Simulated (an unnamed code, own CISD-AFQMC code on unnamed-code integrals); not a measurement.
HClGeO, SMILES `[OH][Ge][Cl]` (excited triplet; H–O–Ge–Cl torsion 97°) (charge 0, multiplicity 3). This triplet is an excited state, 2.77 eV above the relaxed singlet at the level frozen-core CCSD(T)/cc-pVTZ // B3LYP-D3(BJ)/def2-TZVP (unnamed code).

Z-matrix (Å, degrees):
```
Ge
O 1 1.8103
H 2 0.9668 1 110.24
Cl 1 2.1961 2 117.78 3 -96.78
```
Charge 0, spin multiplicity 3.

Frozen-core correlation energies in cc-pVDZ at a geometry from B3LYP-D3(BJ)/def2-TZVP, on an HF energy of -2610.27411 Ha (<S^2> = 2.01). Wave-function levels are from the unnamed code, the walk from an own CISD-AFQMC code on the unnamed code integrals (time step 0.005/Ha, trial state from CCSD amplitudes, largest double 0.03).

```tsv
level	correlation energy (mHa)
MP2	-398.1
CCSD	-420.9
CCSD(T)	-432.2
```

What correlation energy does phaseless AFQMC give, and where does it lie among these levels?

-434.0 ± 0.4 mHa (one standard error). AFQMC minus each level: MP2 -35.9 mHa, CCSD -13.1 mHa, CCSD(T) -1.8 mHa.
